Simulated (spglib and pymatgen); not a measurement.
## Ba3InRu2O9 structure problem

Ba3InRu2O9: hexagonal, a = 5.9130 Å, b = 5.9130 Å, c = 14.4505 Å, α = 90.00°, β = 90.00°, γ = 120.00°.

Problem. Compute d for (3 -2 1) and (302) and their interplanar angle.

Solution. d(3 -2 1) = 1.918 Å, d(302) = 1.661 Å, angle between normals 40.6°; both lie in the zone [-4 -3 6].

Problem. Give the spacings of the planes (-2 3 2) and (-1 3 1) and the angle between them.

Solution. d(-2 3 2) = 1.870 Å, d(-1 3 1) = 1.918 Å, angle between normals 22.6°; both lie in the zone [-1 0 -1].

Problem. Compute d for (2 -2 3) and (2 1 -1) and their interplanar angle.

Solution. d(2 -2 3) = 2.261 Å, d(2 1 -1) = 1.918 Å, angle between normals 84.1°; both lie in the zone [-1 8 6].

Coordinates from mp-22352 of the Materials Project (computed, not measured). By spglib and pymatgen, symprec 0.01 Å.
